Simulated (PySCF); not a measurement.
H4Si2, SMILES [SiH2]=[SiH2], PBE0/def2-SVP optimised geometry. Atoms within 1.6 Å of the plane z = 0.8 Å (x, y, z in Å): Si1 (-1.07, 0.00, 0.00), Si2 (1.07, 0.00, 0.00), H3 (-1.83, 1.28, 0.00), H4 (-1.83, -1.16, -0.55), H5 (1.83, -1.28, 0.00), H6 (1.83, 1.16, 0.55).

Level of theory: PBE0/def2-TZVP (PySCF).

Map of the log10 of the electron density (e/bohr³), floored at −4 on the plane z = 0.8 Å:

```
|000000000000000000000000000|
|000000000000000000000000000|
|000000000000000000000000000|
|000000000000000000000000000|
|000001111110000011221100000|
|000012333221101123333221000|
|000123444432222344555432000|
|001234565544333456676543100|
|001345676655444567888653200|
|002346777766556678999754210|
|002346778777666788999764210|
|002346778888777788998754210|
|001345678888888888887653200|
|001345678888888888877643200|
|001345678888888888876543200|
|001245677888888888877643200|
|001235667777777777777643200|
|001234566666666667777643200|
|000123455555555566776543100|
|000123344444444455665432100|
|000012233333223334444321000|
|000001112211111223333210000|
|000000000000000111121100000|
|000000000000000000000000000|
|000000000000000000000000000|
|000000000000000000000000000|
|000000000000000000000000000|
```
Scale: ten equal steps from -4.00 (start of '0') to -0.852 (end of '9'), in the order '0123456789'; x runs from -4.00 to 4.00, y from -4.00 (bottom) to 4.00 (top).
